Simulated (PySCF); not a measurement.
Gas-phase reaction: 2 GeH3F = Ge2H6 + 2 F

Energies from PySCF, thermal terms from the rigid-rotor harmonic-oscillator model, ideal gas at 1 bar. † marks an energy on the PBE0/def2-TZVP geometry and frequencies; other levels use their own. MP2 freezes the core. Open shells (unrestricted): F (multiplicity 2); the rest are closed-shell singlets. Spin-orbit splitting is ignored; it lowers the true energy and changes the entropy of F. Ge: all electrons, no relativistic terms. MP2 isn't extrapolated to the basis-set limit.

MP2/def2-SVP† gives ΔH°(298 K) = 761 kJ.

What do HF/def2-TZVP†, LDA/def2-TZVP†, PBE/def2-SVP give?

HF/def2-TZVP†: 537 kJ; LDA/def2-TZVP†: 898 kJ; PBE/def2-SVP: 784 kJ. For scale, ΔH°(298 K) is 761 kJ at this level, 762 kJ at ωB97M-V/def2-TZVP†, and runs from 500 to 898 kJ over the 19 levels computed.
